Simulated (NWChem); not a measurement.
```json
[
 {"": "A", "SMILES": "C(N)C=C=C", "formula": "C4H7N", "geometry optimised at": "PBE0/def2-SVP"},
 {"": "B", "SMILES": "NCCC#C", "formula": "C4H7N", "geometry optimised at": "PBE0/def2-SVP"},
 {"": "C", "SMILES": "C#C/C=N/C", "formula": "C4H5N", "geometry optimised at": "PBE0/def2-SVP"},
 {"": "D", "SMILES": "C(=CNC)=C", "formula": "C4H7N", "geometry optimised at": "PBE0/def2-SVP"}
]
```

**Question.** Rank by solvation free energy in water, lowest first, as NWChem gives it at PBE0/def2-SVP with SMD on gas-phase geometries. Flexible species stand in one conformer each, which need not be the lowest.

**Answer.** C (-5.0 kcal/mol), B (-4.2 kcal/mol), A (-3.5 kcal/mol), D (-2.3 kcal/mol)
